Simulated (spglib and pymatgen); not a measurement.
## Tl2GeTe5: a form to analyse

The cell below is in an arbitrary setting: basis, origin, orientation and order of atoms are not standard.

```xyz
32
Lattice="-9.5191 -3.6543 -6.2287 -4.9716 6.7362 15.1059 8.0287 0.7706 -12.7219" Properties=species:S:1:pos:R:3 pbc="T T T"
Ge     2.1813     1.5332    -7.4066
Ge    -3.9458     0.9451     2.3022
Ge    -2.5782    -0.2939   -10.5210
Ge    -8.7053    -0.8821    -0.8122
Te    -4.8185     0.3771    -0.0804
Te    -6.6695    -0.6866    -4.0381
Te    -2.6545     0.5588    -3.7119
Te    -1.2782     6.4879     6.4335
Te     0.8900     1.9195    -1.3925
Te    -1.4548     1.6684     2.1206
Te   -12.0175     0.8647     3.2249
Te    -6.2757     1.5269    -5.9385
Te    -3.1967    -0.8051   -13.0544
Te    -4.6140    -0.4893    -7.2951
Te    -0.0581     0.3998   -11.0006
Te    -9.9794     4.0333     9.7113
Te    -7.7573     4.3576     6.1251
Te     0.1455     1.3378    -4.1807
Te     3.0540     2.1012    -5.0240
Te    -0.3096     0.8099    -7.2250
Te    -4.2376     4.6955     0.5478
Te    -5.4579     2.7265     3.5679
Te    -1.9100     1.1405    -0.9237
Te    -8.4978     1.2026    -2.3524
Tl    -0.3343     4.8984     0.1936
Tl    -5.0938     3.0713    -2.9207
Tl    -6.4017     4.3160     9.8078
Tl   -11.1613     2.4889     6.6934
Tl    -2.3991     4.7002     3.4655
Tl    -9.0964     2.6871     3.4216
Tl    -7.1587     2.8731     0.3511
Tl    -4.3369     4.5142     6.5360
```

Reduce this cell to its standard setting and name the space group.

Tetragonal, point group 4/mmm, Pearson symbol tP32; the primitive cell holds 32 atoms. Sites, in one of the equivalent choices of origin:

Space group P4/mbm (No. 127); a = 8.4488 Å, b = 8.4488 Å, c = 15.0632 Å, α = 90.00°, β = 90.00°, γ = 90.00°

| atom | site | symmetry | x | y | z |
|---|---|---|---|---|---|
| Tl | 4e | 4.. | 0.0000 | 0.0000 | 0.3793 |
| Tl | 4e | 4.. | 0.0000 | 0.0000 | 0.1221 |
| Ge | 4f | 2.mm | 0.0000 | 0.5000 | 0.3816 |
| Te | 4g | m.2m | 0.1862 | 0.3138 | 0.0000 |
| Te | 4h | m.2m | 0.3351 | 0.1649 | 0.5000 |
| Te | 4f | 2.mm | 0.0000 | 0.5000 | 0.1280 |
| Te | 8k | ..m | 0.1767 | 0.3233 | 0.2808 |

Structure: Materials Project mp-28639, relaxed with DFT. (spglib and pymatgen; tolerance 0.01 Å.)
